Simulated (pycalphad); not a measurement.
All values are pycalphad results on the COST 507 light-alloy database (1999) (1 atm), not direct measurements. The database dates from 1999; later assessments differ in places, in temperatures and in the compounds included. Diffusion is slow at the low end, where real alloys seldom reach equilibrium.

Problem. How does the equilibrium phase assembly of Fe-7.979Mn (wt.%) change on cooling from 1777 °C to 277 °C?

Solution. 
```csv
T (°C),phases above,phases below
1497.4,LIQUID,BCC_A2 + LIQUID
1485.5,BCC_A2 + LIQUID,BCC_A2
1469.3,BCC_A2,BCC_A2 + FCC_A1
1469.0,BCC_A2 + FCC_A1,FCC_A1
683.6,FCC_A1,BCC_A2 + FCC_A1
```
Changes were sought between steps of 75 K, so a narrower field can be missed.

FCC_A1 is fcc; BCC_A2 is bcc.
